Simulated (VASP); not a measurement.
# A VASP study of SiGeC2 (PW91): structure first, properties next, part 4 of 6

Aim: relax SiGeC2, then compute properties on the relaxed cell. The cell is invented: it takes the structure of COD entry 1011031, SiC (space group 216 there), with some of its atoms replaced by other elements, volume scaled by an estimate. It may not be a known or stable phase.

VASP 6.6.1; PW91; plane waves and PAW (Ge_d, Si, C); invented cell.

So far, gap on the k-mesh (eV): step 2 (rough relaxation of the start cell) 1.48; step 3 (relaxing cell and atoms (PW91)) 1.47.

### Step 6. Total and projected DOS (PW91)

A density of states needs more k-points than a total energy; ISMEAR = -5 takes tetrahedra, and LORBIT projects the states on the PAW spheres. The mesh is finer than in the run before.

Contents of INCAR:

```
SYSTEM = SiGeC2
PREC = Accurate
ENCUT = 520
EDIFF = 1E-06
NELM = 100
ISMEAR = -5
SIGMA = 0.05
LREAL = .FALSE.
ALGO = Normal
GGA = 91
NBANDS = 27
LORBIT = 11
LWAVE = .FALSE.
LCHARG = .FALSE.
KPAR = 2
NEDOS = 2001
```

Contents of POSCAR:

```
SiGeC2
1.0
    1.5887017391      0.9172375434      5.1921673752
   -1.5887017391      0.9172375434      5.1921673752
    0.0000000000     -1.8344740522      5.1921673721
Ge Si C
1 1 2
Direct
    0.4996131483      0.4996131483      0.4996131484
    0.0004234910      0.0004234910      0.0004234910
    0.1214411159      0.1214411159      0.1214411160
    0.6285222446      0.6285222446      0.6285222446
```

Contents of KPOINTS:

```
Automatic mesh
0
Gamma
14 14 14
0 0 0
```

Potentials, in the order of the species: Ge_d, Si and C (PBE family, release 64).

Run with:

```console
$ mpirun -np 2 vasp_std
```

The log of the run:

```text
[... set-up lines as in an earlier step ...]
 entering main loop
       N       E                     dE             d eps       ncg     rms          rms(c)
DAV:   1     0.174434213684E+03    0.17443E+03   -0.11556E+04 20899   0.202E+03
DAV:   2    -0.470672765428E+01   -0.17914E+03   -0.16478E+03 17819   0.560E+02
DAV:   3    -0.306026705580E+02   -0.25896E+02   -0.25545E+02 17745   0.983E+01
DAV:   4    -0.313906809194E+02   -0.78801E+00   -0.78703E+00 18792   0.179E+01
DAV:   5    -0.314022942169E+02   -0.11613E-01   -0.11612E-01 18636   0.247E+00    0.109E+01
DAV:   6    -0.279641802441E+02    0.34381E+01   -0.61839E+00 23701   0.183E+01    0.425E+00
DAV:   7    -0.279291912425E+02    0.34989E-01   -0.84518E-01 17559   0.439E+00    0.230E+00
DAV:   8    -0.279106405215E+02    0.18551E-01   -0.39701E-02 21890   0.214E+00    0.377E-01
DAV:   9    -0.279093434746E+02    0.12970E-02   -0.59750E-03 23600   0.756E-01    0.129E-01
DAV:  10    -0.279095360788E+02   -0.19260E-03   -0.10130E-03 21636   0.312E-01    0.601E-02
DAV:  11    -0.279095697393E+02   -0.33661E-04   -0.67803E-05 17965   0.559E-02    0.213E-02
DAV:  12    -0.279095725667E+02   -0.28273E-05   -0.12946E-05 21763   0.422E-02    0.672E-03
DAV:  13    -0.279095729778E+02   -0.41115E-06   -0.16800E-06 18512   0.137E-02
   1 F= -.27909573E+02 E0= -.27909573E+02  d E =0.000000E+00
```

It took 9.1 min on 2 MPI ranks of AMD EPYC 7R43, shared host; peak memory 0.9 GiB; 18 min of CPU time.

Parts of OUTCAR (step 6):

```text
   k-points           NKPTS =    288   k-points in BZ     NKDIM =    288   number of bands    NBANDS=     27

   NELECT =      26.0000    total number of electrons

 E-fermi :   7.3653

 k-point     1 :       0.0000    0.0000    0.0000
  band No.  band energies     occupation
    ...
      9       5.9920      2.00000
     10       5.9920      2.00000
     11       7.2219      2.00000
     12       7.3504      2.00000
     13       7.3504      2.00000
     14      11.3880      0.00000
     15      11.9666      0.00000
     16      13.8345      0.00000
     17      13.8345      0.00000
     18      13.8507      0.00000
    ...

  Total       -0.0076825     -0.0076825     -0.0002761      0.0000000     -0.0000000      0.0000000
  in kB       -0.2711384     -0.2711383     -0.0097429      0.0000000     -0.0000000      0.0000000
  external PRESSURE =      -0.1840065 kB  Pullay stress =       0.0000000 kB

 POSITION                                       TOTAL-FORCE (eV/Angst)
 -----------------------------------------------------------------------------------
      0.00000      0.00000      7.78223         0.000000     -0.000000     -0.002779
      0.00000      0.00000      0.00660         0.000000      0.000000      0.000275
      0.00000      0.00000      1.89163         0.000000      0.000000      0.004089
      0.00000      0.00000      9.79018         0.000000     -0.000000     -0.001585
 -----------------------------------------------------------------------------------
    total drift:                                0.000000     -0.000007      0.000266

  FREE ENERGIE OF THE ION-ELECTRON SYSTEM (eV)
  ---------------------------------------------------
  free  energy   TOTEN  =       -27.9095729778 eV

  energy  without entropy=      -27.9095729778  energy(sigma->0) =      -27.90957298

[... 6 parts as in an earlier step ...]

[... 10 further parts left out ...]
```

Numbers from this step:

| Quantity | Value |
| --- | --- |
| irreducible k-points | 288 |
| Fermi energy | 7.365 eV |
| pressure | -0.01840 GPa |

The density of states has structure finer than the step of the table below, so its rows give means over 0.5 eV, whole bins alone (the curve runs from -12.0 to 8.63 eV). Peaks (eV: height): total -7.77: 2.88, 4.81: 2.87, 6.92: 2.83, 7.87: 2.62; C p -7.77: 0.430, -3.36: 0.711, -1.45: 0.801, 6.92: 0.378; Ge p -3.39: 0.291, -2.29: 0.302, 6.87: 0.297, 7.87: 0.404; Si p -3.36: 0.248, 4.86: 0.120, 6.92: 0.245, 7.87: 0.278; Ge d -1.43: 0.0621, 4.81: 0.158, 6.92: 0.112, 7.87: 0.117.

States under -12.0 eV and over 8.6 eV are left out. Density of states against energy, zero at the valence-band top; means over each step; 7 of 8 lines; values in states/eV/cell:

```csv
energy (eV),total,C p,Ge p,Si p,Ge d,C s,Ge s
-11.5,1.18,0.0166,0.0546,0.0417,0.0148,0.393,0.111
-11.0,1.13,0.0132,0.0694,0.0471,0.0177,0.413,0.0654
-10.5,0.992,0.00605,0.0753,0.0510,0.0186,0.402,0.0262
-10.0,3.1e-4,0,2.4e-5,1.7e-5,5.4e-6,1.3e-4,3.0e-6
-9.5,0,0,0,0,0,0,0
-9.0,0.00117,1.7e-4,9.0e-5,5.0e-5,0,5.0e-5,3.0e-4
-8.5,0.368,0.0528,0.0263,0.0164,0.00133,0.0170,0.0848
-8.0,1.65,0.242,0.0792,0.0523,0.00805,0.0822,0.400
-7.5,1.54,0.236,0.0782,0.0496,0.0125,0.0965,0.233
-7.0,1.12,0.176,0.0622,0.0483,0.0143,0.0983,0.0957
-6.5,0.759,0.123,0.0456,0.0379,0.0119,0.0816,0.0668
-6.0,0.584,0.100,0.0369,0.0325,0.0105,0.0672,0.0492
-5.5,0.801,0.158,0.0696,0.0604,0.0124,0.0581,0.0427
-5.0,1.53,0.337,0.177,0.123,0.0211,0.0560,0.0449
-4.5,1.43,0.335,0.167,0.116,0.0214,0.0472,0.0370
-4.0,1.64,0.414,0.193,0.138,0.0274,0.0498,0.0354
-3.5,2.18,0.607,0.255,0.208,0.0342,0.0423,0.0342
-3.0,2.16,0.645,0.235,0.216,0.0373,0.0345,0.0282
-2.5,2.12,0.677,0.274,0.169,0.0422,0.0277,0.0218
-2.0,2.12,0.733,0.271,0.156,0.0518,0.0214,0.0158
-1.5,2.04,0.765,0.243,0.138,0.0597,0.0145,0.00992
-1.0,1.15,0.459,0.136,0.0558,0.0480,0.00782,0.00485
-0.5,0.733,0.317,0.0775,0.0236,0.0408,0.00351,0.00183
0.0,0.102,0.0469,0.00902,0.00200,0.00683,2.3e-4,9.6e-5
0.5,0,0,0,0,0,0,0
1.0,0,0,0,0,0,0,0
1.5,0.0268,4.8e-4,0.00151,0.00176,0.00194,0.00248,1.8e-4
2.0,0.186,0.00608,0.0111,0.0119,0.0128,0.0156,0.00226
2.5,0.348,0.0176,0.0210,0.0216,0.0226,0.0251,0.00707
3.0,0.562,0.0367,0.0329,0.0340,0.0332,0.0341,0.0171
3.5,0.791,0.0643,0.0434,0.0468,0.0411,0.0405,0.0374
4.0,1.17,0.118,0.0604,0.0579,0.0621,0.0564,0.0902
4.5,2.20,0.255,0.114,0.0903,0.120,0.140,0.194
5.0,2.44,0.307,0.125,0.0954,0.136,0.206,0.163
5.5,1.34,0.188,0.0699,0.0512,0.0644,0.109,0.109
6.0,1.40,0.240,0.0766,0.0814,0.0475,0.0877,0.121
6.5,2.27,0.330,0.207,0.177,0.0915,0.125,0.108
7.0,2.38,0.317,0.255,0.219,0.0951,0.124,0.0538
7.5,2.11,0.281,0.293,0.219,0.0947,0.0626,0.0281
8.0,2.33,0.334,0.359,0.238,0.101,0.0566,0.0209
```

The gap on this mesh is 1.47 eV. In the top eV of the valence band the largest shares in the PAW spheres are C p 42 %, Ge p 11 % and Ge d 5 %. The rest lies in smaller channels or between the spheres.

### Step 7. Volume scan with PW91

An equation of state needs energies on both sides of the minimum, all on one mesh and cutoff.

Contents of INCAR:

```
SYSTEM = SiGeC2
PREC = Accurate
ENCUT = 520
EDIFF = 1E-06
NELM = 100
ISMEAR = -1
SIGMA = 0.05
LREAL = .FALSE.
ALGO = Normal
GGA = 91
NBANDS = 19
LORBIT = 11
LWAVE = .FALSE.
LCHARG = .FALSE.
KPAR = 2
ISIF = 2
```

Contents of POSCAR:

```
SiGeC2
1.0
    1.5562701545      0.8985131559      5.0861750349
   -1.5562701545      0.8985131559      5.0861750349
    0.0000000000     -1.7970252983      5.0861750318
Ge Si C
1 1 2
Direct
    0.4996131483      0.4996131483      0.4996131484
    0.0004234910      0.0004234910      0.0004234910
    0.1214411159      0.1214411159      0.1214411160
    0.6285222446      0.6285222446      0.6285222446
```

Contents of KPOINTS:

```
Automatic mesh
0
Gamma
10 10 10
0 0 0
```

Run with:

```console
$ mpirun -np 2 vasp_std
```

The log of the run:

```text
[... set-up lines as in an earlier step ...]
 entering main loop
       N       E                     dE             d eps       ncg     rms          rms(c)
DAV:   1     0.176898184637E+03    0.17690E+03   -0.13023E+04  5159   0.293E+03
DAV:   2    -0.776996668426E+01   -0.18467E+03   -0.17527E+03  4814   0.615E+02
DAV:   3    -0.308305032405E+02   -0.23061E+02   -0.22773E+02  5020   0.126E+02
DAV:   4    -0.316475854560E+02   -0.81708E+00   -0.81561E+00  6344   0.239E+01
DAV:   5    -0.316569750911E+02   -0.93896E-02   -0.93876E-02  5411   0.282E+00    0.116E+01
DAV:   6    -0.278861821678E+02    0.37708E+01   -0.11480E+01  6139   0.281E+01    0.470E+00
DAV:   7    -0.278210401532E+02    0.65142E-01   -0.11820E+00  5620   0.606E+00    0.242E+00
DAV:   8    -0.278015099966E+02    0.19530E-01   -0.75212E-02  5886   0.387E+00    0.450E-01
DAV:   9    -0.277995375241E+02    0.19725E-02   -0.12349E-02  6852   0.130E+00    0.136E-01
DAV:  10    -0.277996976513E+02   -0.16013E-03   -0.11753E-03  5895   0.487E-01    0.665E-02
DAV:  11    -0.277997352878E+02   -0.37637E-04   -0.11494E-04  5654   0.925E-02    0.178E-02
DAV:  12    -0.277997331590E+02    0.21288E-05   -0.14212E-05  6076   0.710E-02    0.844E-03
DAV:  13    -0.277997335208E+02   -0.36183E-06   -0.21325E-06  4480   0.175E-02
   1 F= -.27799734E+02 E0= -.27799734E+02  d E =-.775199E-08
```

Run time: 2.7 min. Hardware: 2 MPI ranks; peak memory 0.51 GiB.

From OUTCAR (step 7):

```text
   ENCUT  =  520.0 eV  38.22 Ry    6.18 a.u.  10.03 10.03 10.03*2*pi/ulx,y,z

   NELECT =      26.0000    total number of electrons

 E-fermi :   8.8016

 k-point     1 :       0.0000    0.0000    0.0000
  band No.  band energies     occupation
    ...
      9       6.6554      2.00000
     10       6.6554      2.00000
     11       7.9347      2.00000
     12       8.0710      2.00000
     13       8.0710      2.00000
     14      12.6738      0.00000
     15      13.2900      0.00000
     16      14.8932      0.00000
     17      14.8932      0.00000
     18      14.9190      0.00000
    ...

  Total        3.5990600      3.5990586      3.5989432      0.0000000      0.0000002      0.0000000
  in kB      135.1287796    135.1287271    135.1243927      0.0000000      0.0000091      0.0000000
  external PRESSURE =     135.1272998 kB  Pullay stress =       0.0000000 kB

 POSITION                                       TOTAL-FORCE (eV/Angst)
 -----------------------------------------------------------------------------------
      0.00000      0.00000      7.62336         0.000000      0.000000      0.086558
      0.00000      0.00000      0.00646         0.000000     -0.000000     -0.091931
      0.00000      0.00000      1.85301         0.000000      0.000000      0.030779
      0.00000      0.00000      9.59032         0.000000     -0.000000     -0.025406
 -----------------------------------------------------------------------------------
    total drift:                               -0.000000     -0.000007     -0.000941

  FREE ENERGIE OF THE ION-ELECTRON SYSTEM (eV)
  ---------------------------------------------------
  free  energy   TOTEN  =       -27.7997335208 eV

  energy  without entropy=      -27.7997335131  energy(sigma->0) =      -27.79973352

[... 2 parts as in an earlier step ...]

[... 14 further parts left out ...]
```

The scan keeps the cell's shape and the fractional positions fixed.

Numbers from this step:

```
bands                          : 19
irreducible k-points           : 116
free energy (TOTEN)            : -27.80 eV
Fermi energy                   : 8.802 eV
pressure                       : 13.51 GPa
gap on the k-mesh              : 1.434 eV
least direct gap on the k-mesh : 2.755 eV
```

Force by atom:

```csv
atom,x (eV/Å),y (eV/Å),z (eV/Å),size
Ge1,0.0000,0.0000,0.0866,0.0866
Si2,0.0000,0.0000,-0.0919,0.0919
C3,0.0000,0.0000,0.0308,0.0308
C4,0.0000,0.0000,-0.0254,0.0254
```

The pressure here is 13.51 GPa.

### Step 8. Volume scan with PW91 (run 2)

INCAR is that of step 7.

Contents of POSCAR:

```
SiGeC2
1.0
    1.5672301646      0.9048409218      5.1219943491
   -1.5672301646      0.9048409218      5.1219943491
    0.0000000000     -1.8096808230      5.1219943460
Ge Si C
1 1 2
Direct
    0.4996131483      0.4996131483      0.4996131484
    0.0004234910      0.0004234910      0.0004234910
    0.1214411159      0.1214411159      0.1214411160
    0.6285222446      0.6285222446      0.6285222446
```

KPOINTS is that of step 7.

Run with:

```console
$ mpirun -np 2 vasp_std
```

The log of the run:

```text
[... set-up lines as in an earlier step ...]
 entering main loop
       N       E                     dE             d eps       ncg     rms          rms(c)
DAV:   1     0.179291417487E+03    0.17929E+03   -0.12973E+04  5103   0.291E+03
DAV:   2    -0.709340615586E+01   -0.18638E+03   -0.17642E+03  4841   0.612E+02
DAV:   3    -0.307685865237E+02   -0.23675E+02   -0.23367E+02  5135   0.127E+02
DAV:   4    -0.315819437133E+02   -0.81336E+00   -0.81201E+00  6160   0.238E+01
DAV:   5    -0.315914596254E+02   -0.95159E-02   -0.95138E-02  5446   0.291E+00    0.114E+01
DAV:   6    -0.279351096660E+02    0.36563E+01   -0.11349E+01  6116   0.274E+01    0.457E+00
DAV:   7    -0.278828177503E+02    0.52292E-01   -0.11277E+00  5576   0.592E+00    0.237E+00
DAV:   8    -0.278639359976E+02    0.18882E-01   -0.73000E-02  5928   0.375E+00    0.438E-01
DAV:   9    -0.278619936078E+02    0.19424E-02   -0.12115E-02  6819   0.126E+00    0.132E-01
DAV:  10    -0.278621579606E+02   -0.16435E-03   -0.11737E-03  5915   0.477E-01    0.652E-02
DAV:  11    -0.278621977713E+02   -0.39811E-04   -0.11642E-04  5564   0.904E-02    0.167E-02
DAV:  12    -0.278621957415E+02    0.20297E-05   -0.13518E-05  6098   0.667E-02    0.840E-03
DAV:  13    -0.278621960701E+02   -0.32859E-06   -0.20330E-06  4410   0.167E-02
   1 F= -.27862196E+02 E0= -.27862196E+02  d E =-.682530E-08
```

Elapsed: 2.8 min, on 2 MPI ranks; peak memory 0.52 GiB.

Parts of OUTCAR (step 8):

```text
   ENCUT  =  520.0 eV  38.22 Ry    6.18 a.u.  10.10 10.10 10.10*2*pi/ulx,y,z

   NELECT =      26.0000    total number of electrons

 E-fermi :   8.5595

 k-point     1 :       0.0000    0.0000    0.0000
  band No.  band energies     occupation
    ...
      9       6.4259      2.00000
     10       6.4259      2.00000
     11       7.6882      2.00000
     12       7.8216      2.00000
     13       7.8216      2.00000
     14      12.2312      0.00000
     15      12.8348      0.00000
     16      14.5279      0.00000
     17      14.5279      0.00000
     18      14.5493      0.00000
    ...

  Total        2.3240713      2.3240704      2.3271213      0.0000000      0.0000002      0.0000000
  in kB       85.4407082     85.4406750     85.5528335      0.0000000      0.0000058      0.0000000
  external PRESSURE =      85.4780723 kB  Pullay stress =       0.0000000 kB

 POSITION                                       TOTAL-FORCE (eV/Angst)
 -----------------------------------------------------------------------------------
      0.00000      0.00000      7.67705         0.000000      0.000000      0.054526
      0.00000      0.00000      0.00651         0.000000     -0.000000     -0.059080
      0.00000      0.00000      1.86606         0.000000      0.000000      0.022253
      0.00000      0.00000      9.65786         0.000000     -0.000000     -0.017698
 -----------------------------------------------------------------------------------
    total drift:                               -0.000000     -0.000007     -0.000714

  FREE ENERGIE OF THE ION-ELECTRON SYSTEM (eV)
  ---------------------------------------------------
  free  energy   TOTEN  =       -27.8621960701 eV

  energy  without entropy=      -27.8621960633  energy(sigma->0) =      -27.86219607

[... 3 parts as in an earlier step ...]

[... 13 further parts left out ...]
```

Numbers from this step:

```
free energy (TOTEN)            : -27.86 eV
Fermi energy                   : 8.559 eV
pressure                       : 8.548 GPa
gap on the k-mesh              : 1.449 eV
least direct gap on the k-mesh : 2.752 eV
```

Force by atom:

```csv
atom,x (eV/Å),y (eV/Å),z (eV/Å),size
Ge1,0.0000,0.0000,0.0545,0.0545
Si2,0.0000,0.0000,-0.0591,0.0591
C3,0.0000,0.0000,0.0223,0.0223
C4,0.0000,0.0000,-0.0177,0.0177
```

The pressure falls from 13.51 to 8.55 GPa.

The run ends at a pressure of 8.55 GPa, with forces up to 0.059 eV/Å.

### Step 9. Volume scan with PW91 (run 3)

INCAR is that of step 8.

Contents of POSCAR:

```
SiGeC2
1.0
    1.5780389900      0.9110814012      5.1573195643
   -1.5780389900      0.9110814012      5.1573195643
    0.0000000000     -1.8221617748      5.1573195612
Ge Si C
1 1 2
Direct
    0.4996131483      0.4996131483      0.4996131484
    0.0004234910      0.0004234910      0.0004234910
    0.1214411159      0.1214411159      0.1214411160
    0.6285222446      0.6285222446      0.6285222446
```

KPOINTS is that of step 8.

Run with:

```console
$ mpirun -np 2 vasp_std
```

The log of the run:

```text
[... set-up lines as in an earlier step ...]
 entering main loop
       N       E                     dE             d eps       ncg     rms          rms(c)
DAV:   1     0.175661311062E+03    0.17566E+03   -0.13125E+04  5177   0.287E+03
DAV:   2    -0.789954444058E+01   -0.18356E+03   -0.17367E+03  4813   0.602E+02
DAV:   3    -0.307145990846E+02   -0.22815E+02   -0.22590E+02  5218   0.125E+02
DAV:   4    -0.314958039823E+02   -0.78120E+00   -0.77996E+00  6164   0.235E+01
[...]
DAV:  11    -0.278978924256E+02   -0.39678E-04   -0.11703E-04  5632   0.928E-02    0.157E-02
DAV:  12    -0.278978907880E+02    0.16377E-05   -0.13122E-05  6087   0.637E-02    0.792E-03
DAV:  13    -0.278978910919E+02   -0.30398E-06   -0.18532E-06  4298   0.153E-02
   1 F= -.27897891E+02 E0= -.27897891E+02  d E =-.607002E-08
```

Elapsed: 3 min, on 2 MPI ranks; peak memory 0.59 GiB; 5.9 min of CPU time.

From OUTCAR (step 9):

```text
  Total        1.1270743      1.1270738      1.1312351      0.0000000      0.0000001      0.0000000
  in kB       40.5894414     40.5894256     40.7392878      0.0000000      0.0000028      0.0000000
  external PRESSURE =      40.6393849 kB  Pullay stress =       0.0000000 kB

 POSITION                                       TOTAL-FORCE (eV/Angst)
 -----------------------------------------------------------------------------------
      0.00000      0.00000      7.72999         0.000000      0.000000      0.025482
      0.00000      0.00000      0.00655         0.000000     -0.000000     -0.028706
      0.00000      0.00000      1.87893         0.000000      0.000000      0.012986
      0.00000      0.00000      9.72447         0.000000     -0.000000     -0.009762
 -----------------------------------------------------------------------------------
    total drift:                                0.000000     -0.000007      0.000568

  FREE ENERGIE OF THE ION-ELECTRON SYSTEM (eV)
  ---------------------------------------------------
  free  energy   TOTEN  =       -27.8978910919 eV

  energy  without entropy=      -27.8978910859  energy(sigma->0) =      -27.89789109

[... 1 part as in an earlier step ...]

[... 2 further parts left out ...]
[key lines of the parts left out:]
E-fermi :   8.3264
```

The pressure falls from 8.55 to 4.06 GPa.

The run ends at a pressure of 4.06 GPa, with forces up to 0.029 eV/Å.

[end of part 4 of 6]

[Lines on the potential files, build, host, timing and source positions are cut from VASP's logs without a mark.]

[Logs are printed without paths, hosts, clocks, repeated set-up lines and the standing remarks that a program may print on its own settings, such as how far it seeks lower states.]

[Hosts, paths, dates, database ids (printed as entryN), source tags and the programs' standing remarks are cut or masked in the printed files.]

[A measured line is paired with the nearest computed mode of its activity, which favours agreement.]

[In band tables of VASP the shares of atoms and orbitals are scaled to a sum of 1 inside the atoms' spheres.]
